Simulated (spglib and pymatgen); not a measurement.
```cif
data_Br20Rb4Sn8
_chemical_formula_sum 'Rb4 Sn8 Br20'
_space_group_name_H-M_alt 'I4/mcm'
_space_group_IT_number 140
_space_group_name_Hall '-I 4 2c'
_cell_length_a 8.47239
_cell_length_b 8.47239
_cell_length_c 15.09565
_cell_angle_alpha 90.000
_cell_angle_beta 90.000
_cell_angle_gamma 90.000
loop_
_atom_site_label
_atom_site_type_symbol
_atom_site_symmetry_multiplicity
_atom_site_Wyckoff_symbol
_atom_site_fract_x
_atom_site_fract_y
_atom_site_fract_z
_atom_site_occupancy
Rb1 Rb 4 a 0.00000 0.00000 0.25000 1
Sn1 Sn 8 h 0.31850 0.18150 0.00000 1
Br1 Br 16 l 0.16309 0.33691 0.13278 1
Br2 Br 4 c 0.00000 0.00000 0.00000 1
```

Treat the ions as point charges Rb +1, Sn +2, Br -1: what are the Madelung potentials and the lattice sum per formula unit?

Ewald energy -51.45 eV per RbSn2Br5 (-4965 kJ/mol). Potentials: Rb (4a) -8.53 V, Sn (8h) -13.39 V, Br (16l) 7.77 V, Br (4c) 9.77 V (zero of potential: the cell average). This is the point-charge term alone, without repulsion, polarisation or covalency.

Coordinates from mp-567780 of the Materials Project (computed, not measured). Analysis: spglib and pymatgen, 0.01 Å.
